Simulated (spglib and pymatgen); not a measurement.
Space group Cmcm (No. 63); a = 3.100 Å, b = 18.017 Å, c = 5.161 Å, α = β = γ = 90.00°

```tsv
atom	site	symmetry	x	y	z
Ce	4c	m2m	0.0000	0.5361	0.2500
Mg	4c	m2m	0.0000	0.1267	0.7500
Mg	4c	m2m	0.0000	0.2169	0.2500
```

Task: Decompose the zone-centre vibrations into irreducible representations and say which are IR or Raman active.

Result: Point group mmm, 6 atoms in the primitive cell, 18 modes. Γ = 3Ag + 3B1g + 3B3g + 3B1u + 3B2u + 3B3u. Acoustic: B1u + B2u + B3u. IR active: 2B1u + 2B2u + 2B3u. Raman active: 3Ag + 3B1g + 3B3g. Silent: none. (Labels as in phonopy's character tables, standard setting.)

Coordinates from mp-1039345 of the Materials Project (computed, not measured). Worked out with spglib and pymatgen to 0.01 Å.
